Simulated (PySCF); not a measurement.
The group X on HS-X is varied. Isolated molecules, 0 K electronic values unless said otherwise. One relaxed conformer stands for each flexible species; it need not be the lowest. Strings in code marks are SMILES.

These are PySCF with PBE-D3(BJ)/def2-TZVP // B3LYP-D3(BJ)/def2-TZVP values and carry that method's errors. Excitations are Tamm–Dancoff values on a coarser integration grid. The basis has no diffuse functions, so Rydberg states are missing or too high.

```json
[
 {"species": "X = carboxy (`O=C(O)S` (S–C–O–H torsion 180°, O–C–S–H torsion 0°))", "T1 excitation (TDA) (eV)": "[?]", "HOMO–LUMO gap (eV)": "5.63", "S1–T1 gap (TDA) (eV)": "0.69"},
 {"species": "X = ethynyl", "T1 excitation (TDA) (eV)": "4.26", "HOMO–LUMO gap (eV)": "[?]", "S1–T1 gap (TDA) (eV)": "0.38"},
 {"species": "X = methylsulfonyl (`SS(C)(=O)=O` (O–S–S–H torsion 30°))", "T1 excitation (TDA) (eV)": "[?]", "HOMO–LUMO gap (eV)": "4.63", "S1–T1 gap (TDA) (eV)": "0.64"},
 {"species": "X = acetoxy (`CC(=O)OS` (O–C–O–S torsion -1°, C–O–S–H torsion 1°))", "T1 excitation (TDA) (eV)": "3.08", "HOMO–LUMO gap (eV)": "3.57", "S1–T1 gap (TDA) (eV)": "0.89"}
]
```

**Question.** Fill in the missing entries.

**Answer.** 
- X = carboxy (`O=C(O)S` (S–C–O–H torsion 180°, O–C–S–H torsion 0°)), T1 excitation (TDA) (eV): 5.27
- X = ethynyl, HOMO–LUMO gap (eV): 4.53
- X = methylsulfonyl (`SS(C)(=O)=O` (O–S–S–H torsion 30°)), T1 excitation (TDA) (eV): 4.27
